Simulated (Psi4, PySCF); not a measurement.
C2H6Ge, singlet, geometry from GFN2-xTB. Base run: BHANDHLYP/6-31G, TDA run with PySCF.

The PySCF input:
```python
from pyscf import gto, scf, dft, tdscf

mol = gto.M(
    atom='''
Ge    0.097775   -0.039805    0.519355
C     0.479801    1.414784   -0.849741
H    -0.456113    1.820344   -1.233720
H     1.035451    1.015806   -1.697481
H     1.052571    2.242458   -0.432725
C    -0.793600   -1.287033   -0.817083
H    -0.071476   -1.605559   -1.568704
H    -1.606898   -0.783166   -1.337906
H    -1.199531   -2.182630   -0.347892
''',
    basis='6-31g',
    charge=0,
    spin=0,
    verbose=4,
)

mf = dft.RKS(mol)
mf.xc = 'bhandhlyp'
mf.kernel()
td = mf.TDA()
td.nstates = 5
td.kernel()
td.analyze()
```

Programs used: Psi4, PySCF; a row that names a program was run with it.

The base run was repeated with changes; each row names its change, and settings that it needs were set with it.

```json
[
 {"change": "base", "first excitation (eV)": "2.66", "oscillator strength of the first": "0.040", "second (eV)": "4.37"},
 {"change": "functional = camb3lyp", "first excitation (eV)": "2.56", "oscillator strength of the first": "0.035", "second (eV)": "4.12"},
 {"change": "nstates = 10", "first excitation (eV)": "2.66", "oscillator strength of the first": "0.040", "second (eV)": "4.37"},
 {"change": "functional = wb97x", "first excitation (eV)": "2.57", "oscillator strength of the first": "0.037", "second (eV)": "4.27"},
 {"change": "guess vectors = 13 for 5 states", "first excitation (eV)": "2.66", "oscillator strength of the first": "0.040", "second (eV)": "4.37"},
 {"change": "functional = b3lyp", "first excitation (eV)": "2.57", "oscillator strength of the first": "0.032", "second (eV)": "3.92"},
 {"change": "functional = pbe0", "first excitation (eV)": "…", "oscillator strength of the first": "0.035", "second (eV)": "…"},
 {"change": "response = full linear response", "first excitation (eV)": "2.52", "oscillator strength of the first": "0.025", "second (eV)": "4.35"},
 {"change": "nstates = 2", "first excitation (eV)": "2.66", "oscillator strength of the first": "0.040", "second (eV)": "4.37"},
 {"change": "functional = pbe", "first excitation (eV)": "2.54", "oscillator strength of the first": "0.029", "second (eV)": "3.72"},
 {"change": "code = psi4", "first excitation (eV)": "2.66", "oscillator strength of the first": "0.039", "second (eV)": "4.36"}
]
```

### Question
What belongs in the gaps?

### Answer

- functional = pbe0, first excitation (eV): 2.62
- functional = pbe0, second (eV): 4.11

An iterative solver can miss low states, so a row lists the states that it found.
